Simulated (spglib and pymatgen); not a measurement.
```cif
data_Cu8Nb4O32Sm4Sr8
_chemical_formula_sum 'Sr8 Sm4 Nb4 Cu8 O32'
_space_group_name_H-M_alt 'I4/mcm'
_space_group_IT_number 140
_space_group_name_Hall '-I 4 2c'
_cell_length_a 5.52082
_cell_length_b 5.52082
_cell_length_c 23.66159
_cell_angle_alpha 90.000
_cell_angle_beta 90.000
_cell_angle_gamma 90.000
loop_
_atom_site_label
_atom_site_type_symbol
_atom_site_symmetry_multiplicity
_atom_site_Wyckoff_symbol
_atom_site_fract_x
_atom_site_fract_y
_atom_site_fract_z
_atom_site_occupancy
Sr1 Sr 8 g 0.00000 0.50000 0.09973 1
Sm1 Sm 4 b 0.00000 0.50000 0.25000 1
Nb1 Nb 4 c 0.00000 0.00000 0.00000 1
Cu1 Cu 8 f 0.00000 0.00000 0.17991 1
O1 O 8 h 0.18059 0.31941 0.00000 1
O2 O 16 l 0.25453 0.24547 0.18603 1
O3 O 8 f 0.00000 0.00000 0.08380 1
```

Question: With the formal charges Sr +2, Sm +3, Nb +5, Cu +2, O -2, give the electrostatic site potentials and the Ewald energy per formula unit.

Answer: Ewald energy -442.47 eV per Sr2SmNb(CuO4)2 (-42692 kJ/mol). Potentials: Sr (8g) -19.69 V, Sm (4b) -29.24 V, Nb (4c) -49.53 V, Cu (8f) -27.29 V, O (8h) 26.92 V, O (16l) 20.48 V, O (8f) 22.54 V (zero of potential: the cell average). This is the point-charge term alone, without repulsion, polarisation or covalency.

The structure is the DFT-relaxed one (GGA, GGA+U or r2SCAN) of Materials Project entry mp-18490. Worked out with spglib and pymatgen to 0.01 Å.
